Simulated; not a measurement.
**7Li NMR of paramagnetic Li3FeP2O8**

Wanted: contact shifts and dipolar anisotropies of 7Li, 31P and 17O in paramagnetic Li3FeP2O8 at 330 K.

Program: an electronic-structure code. Level of theory: DFT, PBEsol+U, plane-wave PAW, default files (PAW set soft_2), collinear spin, scalar-relativistic. Results are calculated unless marked as measured.

### 1. Set-up

The structure is monoclinic, space group C2/m (No. 12). Conventional cell: a = 8.227 Å, b = 5.456 Å, c = 6.273 Å, α = 90.00°, β = 90.51°, γ = 90.00°. Fe has 6 O at 1.99 to 2.07 Å nearest. Nearest to P lie 4 O at 1.51 to 1.58 Å. O has 1 P at 1.58 Å and 1 Fe at 2.07 Å and 2 Li at 2.13 to 2.27 Å nearest. O has 1 P at 1.56 Å and 1 Fe at 1.99 Å and 1 Li at 2.05 Å nearest. Nearest to O lie 1 P at 1.51 Å and 2 Li at 1.94 to 2.07 Å. Farther neighbours and most contacts between anions are not listed.

The cell is a computed entry of the Materials Project; it need not be the form that is stable at ambient conditions. The run's cell holds 28 atoms, a multiple of the primitive cell, so that one ion can be reversed against another. The atoms were relaxed beforehand at this level of theory at fixed cell, with all moments parallel.

### 2. Saturated spin state

The hyperfine field is read from the state with all Fe moments parallel, which stands for the saturated paramagnet. A Hubbard U holds the open shell closer to the ion than the plain functional does, which changes how much spin reaches the ligands.

Input file input.yaml:

```yaml
crystal:
  lattice:
    - [-8.227074, 5.456386, 0.0]
    - [-4.113537, -2.728193, 0.0]
    - [-0.055551, 0.0, 6.273219]
  atoms:
    - { symbol: Fe, position: [0.25, 0.5, 0.0], spin: 5.0 }
    - { symbol: Fe, position: [0.75, 0.5, 0.0], spin: 5.0 }
    - { symbol: P, position: [0.4248454859, 0.8496909682, 0.2354639695] }
    - { symbol: P, position: [0.9248454859, 0.8496909682, 0.2354639695] }
    - { symbol: P, position: [0.0751545141, 0.1503090318, 0.7645360305] }
    - { symbol: P, position: [0.5751545141, 0.1503090318, 0.7645360305] }
    - { symbol: O, position: [0.4021421803, 0.2628170283, 0.7715703911] }
    - { symbol: O, position: [0.9021421803, 0.2628170283, 0.7715703911] }
    - { symbol: O, position: [0.1314085094, 0.8042843645, 0.7715703925] }
    - { symbol: O, position: [0.6314085094, 0.8042843645, 0.7715703925] }
    - { symbol: O, position: [0.0978578197, 0.7371829717, 0.2284296089] }
    - { symbol: O, position: [0.5978578197, 0.7371829717, 0.2284296089] }
    - { symbol: O, position: [0.3685914906, 0.1957156355, 0.2284296075] }
    - { symbol: O, position: [0.8685914906, 0.1957156355, 0.2284296075] }
    - { symbol: O, position: [0.1296529363, 0.2593058713, 0.9660144161] }
    - { symbol: O, position: [0.6296529363, 0.2593058713, 0.9660144161] }
    - { symbol: O, position: [0.1265972696, 0.2531945414, 0.5632965127] }
    - { symbol: O, position: [0.6265972696, 0.2531945414, 0.5632965127] }
    - { symbol: O, position: [0.3734027304, 0.7468054586, 0.4367034873] }
    - { symbol: O, position: [0.8734027304, 0.7468054586, 0.4367034873] }
    - { symbol: O, position: [0.3703470637, 0.7406941287, 0.0339855839] }
    - { symbol: O, position: [0.8703470637, 0.7406941287, 0.0339855839] }
    - { symbol: Li, position: [0.25, 0.5, 0.5] }
    - { symbol: Li, position: [0.75, 0.5, 0.5] }
    - { symbol: Li, position: [0.0863045629, 0.1726091209, 0.2731498545] }
    - { symbol: Li, position: [0.5863045629, 0.1726091209, 0.2731498545] }
    - { symbol: Li, position: [0.4136954371, 0.8273908791, 0.7268501455] }
    - { symbol: Li, position: [0.9136954371, 0.8273908791, 0.7268501455] }
magnetization:
  spin_polarized: true
kpoints:
  mp_grid: { grid: [3, 5, 4] }
scf:
  lower_state_search: "off"
  occupations: { method: fermi_dirac, width: 0.02 }
hamiltonian:
  xc: pbesol
  hubbard: [{ species: Fe, l: d, u_eff: 4 }]
output:
  efg:
    contact_densities: true
    quadrupole_moments_barn: { O: -0.02558, Li: -0.0401 }
  forces: false
  write_density: true
  write_potential: true
  elf: true
  volumetric_format: npy
```

On the command line:

```console
dft run input.yaml --threads 8 --pin off --max-ram 16384MiB --backend cpu --events-out ev --progress --plain --runs-dir out
```

Numbers of over 12 decimals in the logs are rounded to 6 here.

What it wrote:

```text
[a pick of lines, long numbers rounded; other set-up, energy and force rows are left out]
Functional definition: PBEsol
Crystal: 28 atoms, lattice volume = 281.605 Å³
Basis set: ecut = 420 eV, 5549 PW (Γ)
Symmetry: 4 space group operations
Magnetic group: BNS 12.58 (UNI 65), of the structure as read, at distance tolerance 6.6e-5 Å
k-points: 31 of 60
Functional: x = pbesol(κ = 0.804, μ = 0.123457), c = pbesol(β = 0.046)
SCF iter   1: F=—  HF=-22083.290822 eV  |F-HF|=—  |Δ(HF+E_count)|=         —  Δρ=2.64e-1 (↑4.59e-2 ↓2.64e-1)  dr2=2.81e2  dr2_m=3.67e1  M=5.023 μB ∫|m|=5.042 μB  β_m=0.30  ethr=3.10e-3  ⟨swp⟩=6.8  Hψ=32570  notcnv=0  defer=327
preconditioner: auto → Kerker (q_TF=auto, 2.498 Å⁻¹)  [metal: Δε(μ)=0.002 eV  Ē_g=16.013 eV  σ=0.020 eV  W_gap=0.03  n_scr=70 (ndim 8)  ℏωp=26.0 eV  f_vac=0.000  D(μ)=28.23/eV (n_scr^D=368)]
SCF iter   2: F=—  HF=-22073.149400 eV  |F-HF|=—  |Δ(HF+E_count)|=    1.01e1  Δρ=8.59e-2 (↑4.94e-2 ↓8.59e-2)  dr2=3.40e1  dr2_m=2.42e0  M=10.000 μB ∫|m|=10.006 μB  β_m=1.00  ethr=3.10e-3  ⟨swp⟩=4.3  Hψ=16210  notcnv=0  defer=1499
preconditioner: auto → Resta (q_TF=auto, 2.498 Å⁻¹)  ε∞=3.6  [insulator: Δε(μ)=2.600 eV  Ē_g=16.140 eV  σ=0.020 eV  W_gap=1.00  n_scr=70 (ndim 8)  ℏωp=26.0 eV  f_vac=0.000  D(μ)=0.00/eV (n_scr^D=0)  ε∞_Penn≈3.6]
SCF iter   3: F=—  HF=-22066.482684 eV  |F-HF|=—  |Δ(HF+E_count)|=    6.67e0  Δρ=3.77e-2 (↑3.33e-2 ↓3.77e-2)  dr2=1.14e1  dr2_m=3.57e-2  M=10.000 μB ∫|m|=10.015 μB  β_m=1.00  ethr=3.10e-3  ⟨swp⟩=3.0  Hψ=14317  notcnv=0  defer=1551
SCF iter   4: F=—  HF=-22065.549541 eV  |F-HF|=—  |Δ(HF+E_count)|=   9.33e-1  Δρ=1.69e-2 (↑1.26e-2 ↓1.69e-2)  dr2=9.87e-1  dr2_m=1.12e-1  M=10.000 μB ∫|m|=10.010 μB  β_m=0.30  ethr=3.10e-3  ⟨swp⟩=3.5  Hψ=14516  notcnv=0  defer=1554
SCF iter   5: F=—  HF=-22066.090060 eV  |F-HF|=—  |Δ(HF+E_count)|=   5.41e-1  Δρ=9.76e-3 (↑8.17e-3 ↓9.76e-3)  dr2=8.25e-1  dr2_m=8.22e-3  M=10.000 μB ∫|m|=10.020 μB  β_m=1.00  ethr=5.95e-4  ⟨swp⟩=3.1  Hψ=13002  notcnv=0  defer=1560
SCF iter   6: F=—  HF=-22066.177263 eV  |F-HF|=—  |Δ(HF+E_count)|=   8.72e-2  Δρ=5.26e-3 (↑5.26e-3 ↓4.31e-3)  dr2=2.81e-1  dr2_m=1.89e-3  M=10.000 μB ∫|m|=10.023 μB  β_m=0.30  ethr=4.97e-4  ⟨swp⟩=2.0  Hψ=9760  notcnv=0  defer=1560
SCF iter   7: F=—  HF=-22066.247706 eV  |F-HF|=—  |Δ(HF+E_count)|=   7.04e-2  Δρ=2.62e-3 (↑2.62e-3 ↓1.29e-3)  dr2=2.74e-2  dr2_m=6.21e-3  M=10.000 μB ∫|m|=10.023 μB  β_m=0.30  ethr=1.69e-4  ⟨swp⟩=2.6  Hψ=8353  notcnv=0  defer=1560
SCF iter   8: F=—  HF=-22066.304594 eV  |F-HF|=—  |Δ(HF+E_count)|=   5.69e-2  Δρ=2.10e-3 (↑1.52e-3 ↓2.10e-3)  dr2=2.23e-3  dr2_m=7.83e-3  M=10.000 μB ∫|m|=10.024 μB  β_m=0.30  ethr=1.65e-5  ⟨swp⟩=2.9  Hψ=11552  notcnv=0  defer=1557
SCF iter   9: F=—  HF=-22066.336432 eV  |F-HF|=—  |Δ(HF+E_count)|=   3.18e-2  Δρ=2.03e-3 (↑9.39e-4 ↓2.03e-3)  dr2=5.72e-3  dr2_m=5.22e-3  M=10.000 μB ∫|m|=10.026 μB  β_m=0.30  ethr=1.35e-6  ⟨swp⟩=2.0  Hψ=10606  notcnv=0  defer=1557
SCF iter  10: F=—  HF=-22066.351230 eV  |F-HF|=—  |Δ(HF+E_count)|=   1.48e-2  Δρ=8.44e-4 (↑8.44e-4 ↓8.38e-4)  dr2=5.00e-5  dr2_m=1.80e-3  M=10.000 μB ∫|m|=10.028 μB  β_m=1.00  ethr=1.35e-6  ⟨swp⟩=2.0  Hψ=11179  notcnv=0  defer=1557
[...]
SCF iter  14: F=—  HF=-22066.367625 eV  |F-HF|=—  |Δ(HF+E_count)|=   1.16e-3  Δρ=1.07e-4 (↑9.51e-5 ↓1.07e-4)  dr2=2.39e-5  dr2_m=1.85e-5  M=10.000 μB ∫|m|=10.032 μB  β_m=0.30  ethr=3.01e-8  ⟨swp⟩=2.0  Hψ=9720  notcnv=0  defer=1557
SCF iter  15: F=—  HF=-22066.368254 eV  |F-HF|=—  |Δ(HF+E_count)|=   6.28e-4  Δρ=1.18e-4 (↑6.25e-5 ↓1.18e-4)  dr2=9.74e-6  dr2_m=1.64e-5  M=10.000 μB ∫|m|=10.032 μB  β_m=0.65  ethr=1.44e-8  ⟨swp⟩=2.0  Hψ=9705  notcnv=0  defer=1557
SCF iter  16: F=—  HF=-22066.369028 eV  |F-HF|=—  |Δ(HF+E_count)|=   7.74e-4  Δρ=9.99e-5 (↑5.28e-5 ↓9.99e-5)  dr2=4.53e-5  dr2_m=3.40e-6  M=10.000 μB ∫|m|=10.032 μB  β_m=0.58  ethr=5.86e-9  ⟨swp⟩=2.5  Hψ=12049  notcnv=0  defer=1557
SCF iter  17: F=—  HF=-22066.369023 eV  |F-HF|=—  |Δ(HF+E_count)|=   4.44e-6  Δρ=5.59e-5 (↑1.37e-5 ↓5.59e-5)  dr2=5.78e-6  dr2_m=1.96e-6  M=10.000 μB ∫|m|=10.032 μB  β_m=0.76  ethr=5.86e-9  ⟨swp⟩=2.0  Hψ=10931  notcnv=0  defer=1557
SCF iter  18: F=—  HF=-22066.369027 eV  |F-HF|=—  |Δ(HF+E_count)|=   3.58e-6  Δρ=1.60e-5 (↑3.54e-6 ↓1.60e-5)  dr2=5.28e-7  dr2_m=1.53e-7  M=10.000 μB ∫|m|=10.032 μB  β_m=0.88  ethr=3.48e-9  ⟨swp⟩=2.0  Hψ=8462  notcnv=0  defer=1557
iter 19 met the thresholds in force, and the SCF goes on: an eigenvalue changes by 0.07 meV, over its tolerance of 0.05 meV (output.eigenvalues, Limitations)
SCF iter  19: F=-22066.369027 eV  HF=-22066.369027 eV  |F-HF|=5.07e-9  |Δ(HF+E_count)|=   2.73e-7  Δρ=1.76e-6 (↑1.45e-6 ↓1.76e-6)  dr2=1.42e-8  dr2_m=1.71e-9  M=10.000 μB ∫|m|=10.032 μB  β_m=0.79  ethr=6.02e-11  ⟨swp⟩=13.9  Hψ=45189  notcnv=0
iter 20 met the thresholds in force, and the SCF goes on: an eigenvalue changes by 0.15 meV, over its tolerance of 0.06 meV (output.eigenvalues, Limitations)
SCF iter  20: F=-22066.369027 eV  HF=-22066.369027 eV  |F-HF|=2.12e-9  |Δ(HF+E_count)|=   2.79e-9  Δρ=7.06e-7 (↑4.23e-7 ↓7.06e-7)  dr2=3.31e-9  dr2_m=1.59e-10  M=10.000 μB ∫|m|=10.032 μB  β_m=1.00  ethr=8.53e-12  ⟨swp⟩=1.1  Hψ=18691  notcnv=0
[...]
electrostatic potential = -620.332980 V   contact ρ = 2142.583750 e/Å³   contact ρ_s (e/Å³): all electrons +0.623022, valence +0.761452
  atom  11  O  V_zz =    +9.214658   η = 0.3015   by run symmetry: allowed   C_q = -5.6995 MHz
            electrostatic potential = -620.333007 V   contact ρ = 2142.583762 e/Å³   contact ρ_s (e/Å³): all electrons +0.623021, valence +0.761451
  atom  12  O  V_zz =    +9.214658   η = 0.3015   by run symmetry: allowed   C_q = -5.6995 MHz
            electrostatic potential = -620.333007 V   contact ρ = 2142.583762 e/Å³   contact ρ_s (e/Å³): all electrons +0.623021, valence +0.761451
  atom  13  O  V_zz =    +9.214737   η = 0.3015   by run symmetry: allowed   C_q = -5.6995 MHz
            electrostatic potential = -620.332980 V   contact ρ = 2142.583750 e/Å³   contact ρ_s (e/Å³): all electrons +0.623022, valence +0.761452
  atom  14  O  V_zz =    +9.214737   η = 0.3015   by run symmetry: allowed   C_q = -5.6995 MHz
            electrostatic potential = -620.332980 V   contact ρ = 2142.583750 e/Å³   contact ρ_s (e/Å³): all electrons +0.623022, valence +0.761452
  atom  15  O  V_zz =    +9.406490   η = 0.4606   by run symmetry: allowed   C_q = -5.8181 MHz
            electrostatic potential = -620.431426 V   contact ρ = 2142.348134 e/Å³   contact ρ_s (e/Å³): all electrons +0.665869, valence +0.813382
  atom  16  O  V_zz =    +9.406490   η = 0.4606   by run symmetry: allowed   C_q = -5.8181 MHz
            electrostatic potential = -620.431426 V   contact ρ = 2142.348134 e/Å³   contact ρ_s (e/Å³): all electrons +0.665869, valence +0.813382
  atom  17  O  V_zz =    +8.334737   η = 0.2568   by run symmetry: allowed   C_q = -5.1552 MHz
            electrostatic potential = -621.200187 V   contact ρ = 2142.777170 e/Å³   contact ρ_s (e/Å³): all electrons +0.020758, valence +0.053217
  atom  18  O  V_zz =    +8.334737   η = 0.2568   by run symmetry: allowed   C_q = -5.1552 MHz
            electrostatic potential = -621.200187 V   contact ρ = 2142.777170 e/Å³   contact ρ_s (e/Å³): all electrons +0.020758, valence +0.053217
  atom  19  O  V_zz =    +8.334737   η = 0.2568   by run symmetry: allowed   C_q = -5.1552 MHz
            electrostatic potential = -621.200187 V   contact ρ = 2142.777170 e/Å³   contact ρ_s (e/Å³): all electrons +0.020758, valence +0.053217
  atom  20  O  V_zz =    +8.334737   η = 0.2568   by run symmetry: allowed   C_q = -5.1552 MHz
            electrostatic potential = -621.200187 V   contact ρ = 2142.777170 e/Å³   contact ρ_s (e/Å³): all electrons +0.020758, valence +0.053217
  atom  21  O  V_zz =    +9.406490   η = 0.4606   by run symmetry: allowed   C_q = -5.8181 MHz
            electrostatic potential = -620.431426 V   contact ρ = 2142.348134 e/Å³   contact ρ_s (e/Å³): all electrons +0.665869, valence +0.813382
  atom  22  O  V_zz =    +9.406490   η = 0.4606   by run symmetry: allowed   C_q = -5.8181 MHz
            electrostatic potential = -620.431426 V   contact ρ = 2142.348134 e/Å³   contact ρ_s (e/Å³): all electrons +0.665869, valence +0.813382
  atom  23  Li V_zz =    -0.151642   η = 0.4350   by run symmetry: allowed   C_q = +0.1470 MHz
            electrostatic potential = -168.762137 V   contact ρ = 92.843251 e/Å³   contact ρ_s (e/Å³): all electrons +0.004879, valence +0.004813
  atom  24  Li V_zz =    -0.151642   η = 0.4350   by run symmetry: allowed   C_q = +0.1470 MHz
            electrostatic potential = -168.762137 V   contact ρ = 92.843251 e/Å³   contact ρ_s (e/Å³): all electrons +0.004879, valence +0.004813
  atom  25  Li V_zz =    -0.233235   η = 0.0061   by run symmetry: allowed   C_q = +0.2261 MHz
            electrostatic potential = -168.665484 V   contact ρ = 92.929203 e/Å³   contact ρ_s (e/Å³): all electrons +0.002152, valence +0.002184
  atom  26  Li V_zz =    -0.233235   η = 0.0061   by run symmetry: allowed   C_q = +0.2261 MHz
            electrostatic potential = -168.665484 V   contact ρ = 92.929203 e/Å³   contact ρ_s (e/Å³): all electrons +0.002152, valence +0.002184
  atom  27  Li V_zz =    -0.233235   η = 0.0061   by run symmetry: allowed   C_q = +0.2261 MHz
            electrostatic potential = -168.665484 V   contact ρ = 92.929203 e/Å³   contact ρ_s (e/Å³): all electrons +0.002152, valence +0.002184
  atom  28  Li V_zz =    -0.233235   η = 0.0061   by run symmetry: allowed   C_q = +0.2261 MHz
            electrostatic potential = -168.665484 V   contact ρ = 92.929203 e/Å³   contact ρ_s (e/Å³): all electrons +0.002152, valence +0.002184
--- Band table (eV; the first three rows and the last of 62) ---
  k-point 0 ↑: bands = ["-85.9989", "-85.9989", "-52.1811", "-52.1811", "-52.0362", "-52.0362", "-52.0097", "-52.0097", "-37.3526", "-37.3523", "-37.3522", "-37.3520", "-37.1691", "-37.1690", "-15.4017", "-15.1352", "-15.0306", "-14.9229", "-13.0535", "-12.9050", "-12.7800", "-12.7149", "-12.7112", "-12.6400", "-12.5903", "-12.5842", "-12.4427", "-12.3414", "-12.3073", "-12.1450", "-3.5717", "-3.5357", "-2.6518", "-2 [...]
  k-point 1 ↑: bands = ["-85.9989", "-85.9989", "-52.1811", "-52.1811", "-52.0362", "-52.0362", "-52.0097", "-52.0097", "-37.3526", "-37.3523", "-37.3522", "-37.3520", "-37.1690", "-37.1689", "-15.3673", "-15.1232", "-15.0444", "-14.9761", "-13.0592", "-12.8802", "-12.7707", "-12.7149", "-12.7135", "-12.6320", "-12.6219", "-12.5925", "-12.4000", "-12.3233", "-12.2945", "-12.1864", "-3.5378", "-3.5176", "-2.7034", "-2 [...]
  k-point 2 ↑: bands = ["-85.9989", "-85.9989", "-52.1811", "-52.1811", "-52.0362", "-52.0362", "-52.0097", "-52.0097", "-37.3525", "-37.3524", "-37.3522", "-37.3521", "-37.1689", "-37.1689", "-15.3214", "-15.1041", "-15.0653", "-15.0403", "-13.0642", "-12.8570", "-12.7624", "-12.7189", "-12.7034", "-12.6593", "-12.6140", "-12.6107", "-12.2987", "-12.2952", "-12.2906", "-12.2886", "-3.5402", "-3.4550", "-2.7608", "-2 [...]
  k-point 30 ↓: bands = ["-80.9860", "-80.9860", "-47.2444", "-47.2444", "-47.1378", "-47.1378", "-47.1349", "-47.1349", "-37.3516", "-37.3515", "-37.3513", "-37.3513", "-37.1680", "-37.1680", "-15.1132", "-15.1118", "-14.8766", "-14.8599", "-12.7720", "-12.7523", "-12.6632", "-12.6292", "-12.4934", "-12.4914", "-12.4464", "-12.4216", "-12.3476", "-12.2841", "-12.1787", "-12.1444", "-2.8842", "-2.7244", "-2.4864", "- [...]
Occupation matrices written to <dir>
[key lines of the parts left out:]
SCF converged after 21 iterations
Magnetization: 10.0000 μB (88.0000 up, 78.0000 down)
Free energy (F): -22066.369027 eV
Fermi energy:    6.118321 eV
```

Run time: 58 s. Hardware: 8 threads of Intel Xeon Platinum 8488C (Sapphire Rapids), shared host; peak memory 3 GiB; 6.4 min of CPU time.

The cell holds 10.00 μB on 2 Fe, so S = 2.50. The contact field is B = (2μ₀/3) μB ρ_s, 7.769 T for 1 e/Å³, and A_iso = γB/(2πS) sums over all ions. The valence part leaves out the polarisation of the shells that the files keep in the core (H has none; for Li and Na most or all inner electrons count as valence):

```tsv
site	atom	atoms in cell	links to Fe	field (T)	valence part (T)	A_iso (MHz)
Li(1)	23	2	2 Fe through links of 92° (4)	0.0379	0.0374	0.251
Li(2)	25	4	3 Fe through links of 104° (1) and 114° (2)	0.0167	0.0170	0.111
P	3	4	3 Fe through links of 131° (3)	1.71	1.69	11.8
O(1)	7	8	bonded to 1 Fe at 2.07 Å	4.84	5.92	-11.2
O(2)	15	4	bonded to 1 Fe at 1.99 Å	5.17	6.32	-11.9
O(3)	17	4	no Fe within 3.2 Å	0.161	0.413	-0.373
```

Spin density in the ac plane at fractional y = 0.173, with atoms of P and O and Li within 0.2 Å of it.

Values in units of 1e-2 e/Å³, 9 rows by 16 columns, each cell a mean:
```
 0.6  2.4  4.8  1.7  0.1  0.2  0.2  0.2  0.6  2.4  4.8  1.7  0.1  0.2  0.2  0.2
 0.4  0.6  0.5  0.2 -0.1  0.2  3.4  1.9  0.4  0.6  0.5  0.2 -0.1  0.2  3.4  1.9
 1.0  0.0  0.0  0.0  0.0  0.2  2.6  2.8  1.0  0.0  0.0  0.0  0.0  0.2  2.6  2.8
 0.2  0.5  1.4  0.3  0.0  0.1  0.3  0.5  0.2  0.5  1.4  0.3  0.0  0.1  0.3  0.5
 0.0  0.2  0.6  0.2  0.0  0.1  0.1  0.1  0.0  0.2  0.6  0.2  0.0  0.1  0.1  0.1
 0.0  0.0  0.0  0.0  0.1  0.6  1.1  0.3  0.0  0.0  0.0  0.0  0.1  0.6  1.1  0.3
 0.1  0.0  0.0  0.0  0.3  5.0  7.1  0.8  0.1  0.0  0.0  0.0  0.3  5.0  7.1  0.8
 0.1  0.1  0.1  0.0  0.2  4.9  5.6  0.5  0.1  0.1  0.1  0.0  0.2  4.9  5.6  0.5
 0.2  1.3  2.8  0.7  0.1  0.3  0.1  0.0  0.2  1.3  2.8  0.7  0.1  0.3  0.1  0.0
```
Columns run along a (9.9 Å), rows up along c (6.3 Å). Atoms in or near the plane, at fractional coordinates: P at (0.08, 0.76), P at (0.58, 0.76), O at (0.37, 0.23), O at (0.87, 0.23), Li at (0.09, 0.27), Li at (0.59, 0.27).

[end of part 1 of 2]

[Logs are printed without paths, hosts, clocks, repeated set-up lines and the standing remarks that a program may print on its own settings, such as how far it seeks lower states.]

[Hosts, paths, dates, database ids (printed as entryN), source tags and the programs' standing remarks are cut or masked in the printed files.]
